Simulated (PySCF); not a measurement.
Gas-phase reaction: Na2 + Cl2 ⇌ 2 NaCl

Method: PySCF energies plus ideal-gas RRHO corrections (1 bar). 'Table' is the NASA 1993 thermochemical table (part measured, part estimated). After a fit of one offset per element over all species, the range-separated, M06-2X, PBE0/def2-QZVP and CCSD(T)/def2-TZVPP enthalpies, where run, lie to one side of the table for Na2 (-22 kJ/mol): a fault of the table's entry, another state or a shared error of the levels is possible; this was not checked at source. † marks an energy on the PBE0/def2-TZVP geometry and frequencies. MP2 freezes the core. All species are closed-shell singlets. For Na the outer core is correlated in a valence basis, which is rough. MP2 isn't extrapolated to the basis-set limit; its ΔH°(298 K) is -508.6 kJ in def2-SVP and -507.3 kJ in def2-TZVPP. The harmonic model lacks anharmonicity and excited electronic states, which grow with temperature; levels with a mode under 35 cm⁻¹ are left out. The table's entry may be an old estimate for Na2 (not checked at source).

log10 K (1 bar standard state):

```tsv
T (K)	table	BLYP/def2-TZVP†	M06-2X/def2-TZVP†	MP2/def2-SVP†	MP2/def2-TZVPP†	PBE0/def2-SVP†
600	44.3	39.3	42.9	44.6	44.5	42.5
1000	26.7	23.8	25.9	26.9	26.9	25.6
1800	15.0	13.4	14.6	15.1	15.1	14.4
2000	13.5	12.1	13.1	13.6	13.6	13.0
2500	10.9	9.7	10.6	11.0	11.0	10.5
```
Ten kJ in ΔG° is worth 0.87 decades in K at 600 K and 0.21 at 2500 K.
